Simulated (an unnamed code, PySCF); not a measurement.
Process, species as SMILES: C[C](C)C(C)C → [CH2]CC(C)(C)C
Each molecule is optimised on its own at B3LYP-D3(BJ)/def2-TZVP (unnamed code), one conformer each, not searched for the lowest.

Quantity: isomerisation energy (0 K, with B3LYP-D3(BJ) harmonic zero-point energies from PySCF), in kcal/mol. Correlated levels leave the core frozen unless marked. UHF or UKS for open shells. Spin-orbit coupling is left out. Non-relativistic. CBS(X,Y): correlation extrapolated as X^-3; Hartree-Fock from the larger set. [CCSD(T)-MP2]/basis is that difference in the basis named.

| level | program | isomerisation energy (kcal/mol) |
|---|---|---|
| HF/6-31G | unnamed code | 3.5 |
| PBE/def2-TZVPD | unnamed code | 6.0 |

Question: What does RI-MP2/CBS(cc-pVTZ,cc-pVQZ)+[CCSD(T)-MP2]/cc-pVTZ (unnamed code) give?

Answer: 2.5 kcal/mol, so PBE/def2-TZVPD differs from it by 3.5 kcal/mol.
